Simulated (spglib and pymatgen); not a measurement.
A powder of PrP3H6O12 is hexagonal.

Simulated powder pattern, Cu Kα, λ = 1.54184 Å (kinematic, ideal powder, no thermal factors, no anomalous dispersion; the 18 strongest lines at most, above 1 %, up to 2θ = 90°):

```tsv
2θ (°)	I/Imax (%)
14.88	88
20.81	100
29.16	17
29.81	56
30.02	16
32.89	11
33.47	38
39.41	14
40.07	23
42.34	21
42.81	20
45.72	9.8
47.05	15
48.20	10
50.32	30
55.67	10
57.84	11
70.66	9.7
```

Question: Assign Miller indices and find the cell.

Answer: Centring P, a = b = 6.8743 Å, c = 6.1251 Å, α = β = 90.00°, γ = 120.00°. Lines: 14.88° (1 0 -1 0), 20.81° (1 0 -1 1), 29.16° (0002), 29.81° (1 1 -2 1), 30.02° (2 0 -2 0), 32.89° (1 0 -1 2), 33.47° (2 0 -2 1), 39.41° (1 1 -2 2), 40.07° (1 2 -3 0)+(2 1 -3 0), 42.34° (2 0 -2 2), 42.81° (2 1 -3 1)+(1 2 -3 1), 45.72° (3 0 -3 0), 47.05° (1 0 -1 3), 48.20° (3 0 -3 1), 50.32° (1 2 -3 2)+(2 1 -3 2), 55.67° (1 3 -4 0)+(3 1 -4 0), 57.84° (3 1 -4 1)+(1 3 -4 1), 70.66° (3 2 -5 1)+(2 3 -5 1). The structure behind the pattern has space group P-6 (No. 174); the lines alone need not fix it.

The structure is the DFT-relaxed one (GGA, GGA+U or r2SCAN) of Materials Project entry mp-556063. (spglib and pymatgen; tolerance 0.01 Å.)
